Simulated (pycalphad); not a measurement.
CALPHAD calculation (pycalphad, COST 507 light-alloy database (1999)), 1 atm. The data set is of 1999 and partly superseded. Kinetics are ignored, which matters at the lower temperatures.

Molar enthalpy of Mo-0.2651Ti (wt.%) in equilibrium (SER reference):

```
T (°C)  H (kJ/mol)  phases
------  ----------  ------
2827        135.61  LIQUID
2677        129.21  LIQUID
2627        127.07  LIQUID
2577         87.16  BCC_A2
2527         84.60  BCC_A2
2377         77.27  BCC_A2
2227         70.43  BCC_A2
2077         64.03  BCC_A2
1927         58.01  BCC_A2
1777         52.32  BCC_A2
1627         46.92  BCC_A2
1477         41.76  BCC_A2
1327         36.83  BCC_A2
1177         32.07  BCC_A2
1027         27.48  BCC_A2
877          23.02  BCC_A2
727          18.69  BCC_A2
577          14.47  BCC_A2
427          10.37  BCC_A2
277           6.38  BCC_A2
```

Cooling from 2627 °C to 2577 °C, across the freezing range, releases 39.9 kJ/mol, or 417 J/g. The slope is 43 J/(mol K) in the liquid and 51 J/(mol K) just below the solidus, where it includes any heat of precipitation. Liquidus 2619 °C, solidus 2617 °C. Changes were sought between steps of 50 K, so a narrower field can be missed.

BCC_A2 is bcc.
